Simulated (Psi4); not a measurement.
Psi4 1.11, TPSS/def2-svp: Zr(NH2)3(mal) ([NH2][Zr]1([NH2])([NH2])[O]C=CC=[O]->1), 18 atoms. The geometry is a generated start, not checked to be a minimum at this level.

* **task**: gradient
* **method**: tpss
* **basis**: def2-svp
* **memory**: 7 GB
* **scf_type**: df (default)
* **guess**: auto, which took SAD (default)
* **diis_max_vecs**: 10 (default)
* **scf_initial_accelerator**: adiis (default)
* **e_convergence**: 1e-08 (default)
* **d_convergence**: 1e-08 (default)
* **effective core potentials**: those of the basis set, past Kr
* **basis functions (reference run)**: 188
* **grid points (reference run)**: 3243286

```xyz
18

Zr     0.6631     0.3814    -0.2662
N      2.3061    -0.0666    -1.3789
H      2.6310    -1.0393    -1.3903
H      3.1463     0.5195    -1.3540
N      1.5552     0.4530     1.5870
H      0.9463     0.9449     2.2580
H      2.4367     0.9883     1.5893
N      0.4158     2.2702    -0.9763
H     -0.4912     2.7444    -1.0050
H      0.9898     2.6707    -1.7251
C     -2.2325    -1.5399     0.4675
C     -1.2435    -2.0637    -0.3604
O     -0.1997    -1.4730    -0.7543
O     -1.2712     0.6094     0.7302
C     -2.1740    -0.2307     0.9591
H     -3.0738    -2.1605     0.7321
H     -1.3915    -3.0982    -0.7162
H     -3.0128     0.0901     1.6034
```

Differences are taken against the run with dft_radial_points = 200, dft_spherical_points = 974, dft_pruning_scheme = none (default); no run here is proven converged. Single runs; times are not shown.

Settings tried, all else as in the reference:
- dft_radial_points = 99, dft_spherical_points = 590, dft_pruning_scheme = robust
- dft_radial_points = 99, dft_spherical_points = 590
- dft_radial_points = 35, dft_spherical_points = 110
- dft_radial_points = 75 (default), dft_spherical_points = 302 (default)
- dft_radial_points = 75 (default), dft_spherical_points = 302 (default), dft_pruning_scheme = robust
- dft_radial_points = 50, dft_spherical_points = 194
- dft_radial_points = 75 (default), dft_spherical_points = 434
- dft_radial_points = 75 (default), dft_spherical_points = 302 (default), dft_pruning_scheme = treutler
- dft_radial_points = 150, dft_spherical_points = 770
- dft_radial_points = 99, dft_spherical_points = 590, dft_pruning_scheme = treutler
- dft_radial_points = 25, dft_spherical_points = 50

Which settings reproduce the reference to 1.0 meV/atom in energy, 10 meV/Å in forces (largest component)?

Within it: dft_radial_points = 150, dft_spherical_points = 770; dft_radial_points = 75 (default), dft_spherical_points = 302 (default); dft_radial_points = 75 (default), dft_spherical_points = 302 (default), dft_pruning_scheme = robust; dft_radial_points = 75 (default), dft_spherical_points = 302 (default), dft_pruning_scheme = treutler; dft_radial_points = 75 (default), dft_spherical_points = 434; dft_radial_points = 99, dft_spherical_points = 590; dft_radial_points = 99, dft_spherical_points = 590, dft_pruning_scheme = robust. At the edge (between 0.75 and 1.33 times the tolerance): dft_radial_points = 99, dft_spherical_points = 590, dft_pruning_scheme = treutler. Outside: dft_radial_points = 50, dft_spherical_points = 194; dft_radial_points = 35, dft_spherical_points = 110; dft_radial_points = 25, dft_spherical_points = 50.

| setting | grid points | energy against the reference | difference in forces (largest component) |
|---|---|---|---|
| the reference | 3243286 | — | — |
| dft_radial_points = 150, dft_spherical_points = 770 | 1935995 | −0.0056 meV/atom | 0.80 meV/Å |
| dft_radial_points = 75 (default), dft_spherical_points = 302 (default) | 383103 | +0.024 meV/atom | 6.3 meV/Å |
| dft_radial_points = 75 (default), dft_spherical_points = 302 (default), dft_pruning_scheme = robust | 268663 | +0.024 meV/atom | 6.3 meV/Å |
| dft_radial_points = 75 (default), dft_spherical_points = 302 (default), dft_pruning_scheme = treutler | 219295 | +0.086 meV/atom | 6.3 meV/Å |
| dft_radial_points = 75 (default), dft_spherical_points = 434 | 550176 | −0.058 meV/atom | 6.7 meV/Å |
| dft_radial_points = 99, dft_spherical_points = 590 | 983120 | −0.019 meV/atom | 7.0 meV/Å |
| dft_radial_points = 99, dft_spherical_points = 590, dft_pruning_scheme = robust | 701654 | −0.019 meV/atom | 7.0 meV/Å |
| dft_radial_points = 99, dft_spherical_points = 590, dft_pruning_scheme = treutler | 534782 | +0.050 meV/atom | 7.9 meV/Å |
| dft_radial_points = 50, dft_spherical_points = 194 | 166600 | +0.58 meV/atom | 36 meV/Å |
| dft_radial_points = 35, dft_spherical_points = 110 | 66310 | +5.5 meV/atom | 150 meV/Å |
| dft_radial_points = 25, dft_spherical_points = 50 | 21599 | −4.3 meV/atom | 750 meV/Å |

Total energies are compared; such shifts often cancel in part in energy differences. The gradients leave out the derivatives of the grid weights. No test of the SCF solution's stability was run. The tolerance is a choice made for this comparison.
